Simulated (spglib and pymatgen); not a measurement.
Film: BaTaS3, P6₃/mmc (No. 194), a = b = 6.9458 Å, c = 5.7067 Å, α = β = 90.00°, γ = 120.00°.

Substrate: MgO, Fm-3m (No. 225), a = b = c = 4.1940 Å, α = β = γ = 90.00°; face (111).

Question: How well do low-index faces of BaTaS3 match MgO (111)? Give a small common cell within about 3 % in length and 1 % in angle.

Answer: This is not unique; one that fits is lattice matching after Zur and McGill, cells up to 250 Å², about 3 % in length and 1 % in angle, strain as put on the film; geometry alone, chemistry at the interface ignored.

```json
[
 {"film face": "(001)", "film meshes": "3", "substrate meshes": "16", "area (Å²)": "121.9", "side 1 (Å)": "11.86", "side 2 (Å)": "11.86", "angle (°)": "60.0", "strain 1 (%)": "-1.4", "strain 2 (%)": "-1.4"},
 {"film face": "(100)", "film meshes": "none", "substrate meshes": "–", "area (Å²)": "–", "side 1 (Å)": "–", "side 2 (Å)": "–", "angle (°)": "–", "strain 1 (%)": "–", "strain 2 (%)": "–"},
 {"film face": "(110)", "film meshes": "none", "substrate meshes": "–", "area (Å²)": "–", "side 1 (Å)": "–", "side 2 (Å)": "–", "angle (°)": "–", "strain 1 (%)": "–", "strain 2 (%)": "–"},
 {"film face": "(101)", "film meshes": "4", "substrate meshes": "31", "area (Å²)": "236.1", "side 1 (Å)": "13.59", "side 2 (Å)": "18.04", "angle (°)": "74.4", "strain 1 (%)": "+2.1", "strain 2 (%)": "+0.3"}
]
```

MgO: Coordinates from mp-1265 of the Materials Project (computed, not measured).

Coordinates from mp-4001 of the Materials Project (computed, not measured). Analysis: spglib and pymatgen, 0.01 Å.
